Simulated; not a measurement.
Input file for the program: R-CCSD(T)/aug-cc-pV(D+d)Z on C2H3N (SMILES CC#N) with ghost functions, monomers drawn apart or pushed together. Files ending in .json are basis or fitting sets from the Basis Set Exchange.

Input for the program:
```yaml
crystal:
  periodic: [false, false, false]
  atoms:
    - {symbol: C, position_ang: [0.65914308, -0.98170666, 4.72107676]}
    - {symbol: C, position_ang: [-0.25821762, 0.10348219, 4.41595082]}
    - {symbol: N, position_ang: [-0.98176289, 0.95959098, 4.16039445]}
    - {symbol: H, position_ang: [1.02070077, -1.42049228, 3.79058649]}
    - {symbol: H, position_ang: [1.50834469, -0.60711400, 5.29301150]}
    - {symbol: H, position_ang: [0.15217979, -1.75023081, 5.30496874]}
basis:
  gaussian:
    orbitals: aug-cc-pV_D+d_Z.json
    ghost_atoms:
      - {symbol: P, position_ang: [-0.02085188, -0.23213060, 0.45187496]}
      - {symbol: H, position_ang: [0.04990903, -0.33485488, -0.96146036]}
      - {symbol: H, position_ang: [-1.43401755, -0.15796608, 0.48059110]}
      - {symbol: H, position_ang: [0.15194675, 1.17264521, 0.46321090]}
magnetization: {spin_polarized: false}
correlation: {method: ccsd_t, electrons: outside_noble_gas}
scf: {lower_state_search: off}
```

It printed:

```
WARN dft: RAYON_NUM_THREADS=1 ignored (pool sized by the plan → 1); use --threads N
Functional definition: HF
these checks for a lower state are left out or cut short: stability, starts, cluster_reference, orbital_swaps, neighbouring_geometries, increment
integrals: 0.42 GiB planned
1388 factors; integrals over basis functions are off by at most 1.2e-3 eV
mean field: 0.35 GiB planned
mean field evaluation 1: about -3587.7146 eV, gradient 3.1e1 eV
mean field evaluation 2: about -3587.7170 eV, gradient 3.1e1 eV
mean field evaluation 4: about -3590.2953 eV, gradient 4.6e0 eV
mean field evaluation 8: about -3590.3701 eV, gradient 2.8e-4 eV
mean field -3590.37012779 eV, -131.9436685560 hartree, gradient 8.4e-7 eV, S^2 0.000000; 0 other end points of the search recorded, 0 dependent functions left out
3 core orbitals not correlated
reference -3590.37012779 eV, -131.9436685560 hartree; 8, 8 occupied and 144, 144 virtual orbitals, 1388 factors
second order -11.89833102 eV of doubles, -0.00000000 eV of singles
coupled cluster: 1.22 GiB planned
cycle   1  -12.00065374 eV  change   -1.0e-1 eV  update   8.6e-2
cycle   2  -12.37633453 eV  change   -3.8e-1 eV  update   2.6e-2
cycle   3  -12.46468658 eV  change   -8.8e-2 eV  update   1.2e-2
cycle   4  -12.46511974 eV  change   -4.3e-4 eV  update   3.3e-3
cycle   5  -12.46811945 eV  change   -3.0e-3 eV  update   1.3e-3
cycle   6  -12.46829482 eV  change   -1.8e-4 eV  update   2.9e-4
cycle   7  -12.46832943 eV  change   -3.5e-5 eV  update   8.3e-5
cycle   8  -12.46838565 eV  change   -5.6e-5 eV  update   2.5e-5
cycle   9  -12.46839559 eV  change   -9.9e-6 eV  update   8.1e-6
perturbative correction -0.50490980 eV, -0.0185550929 hartree
Total energy: -3603.34343318 eV, -132.4204287355 hartree
Checks for a lower state left out: stability, starts, cluster_reference, orbital_swaps, neighbouring_geometries, increment
```

The calculation finished and met its thresholds.

Cost: around 28 core-seconds (rough).
